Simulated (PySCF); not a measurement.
Gas-phase reaction: AlH(CH3)2 = AlH + C2H6

Energies from PySCF, thermal terms from the rigid-rotor harmonic-oscillator model, ideal gas at 1 bar. † marks an energy on the PBE0/def2-TZVP geometry and frequencies; other levels use their own. 6-31G* has spherical d functions here. All species are closed-shell singlets. B3LYP is the form with VWN-RPA correlation. AlH(CH3)2: computed as isolated molecules; such fragments, hydroxides, amides, oligomers or adducts are transient or little studied in the gas.

HF/6-31G* gives ΔH°(298 K) = 119 kJ.

**Question.** What do ωB97X-V/def2-TZVP†, PBE0/def2-TZVP, B3LYP/6-31G* give?

**Answer.** ωB97X-V/def2-TZVP†: 172 kJ; PBE0/def2-TZVP: 164 kJ; B3LYP/6-31G*: 133 kJ. For scale, ΔH°(298 K) is 119 kJ at this level, 162 kJ at ωB97M-V/def2-TZVP†, and runs from 119 to 186 kJ over the 19 levels computed († marks an energy on the PBE0/def2-TZVP geometry).
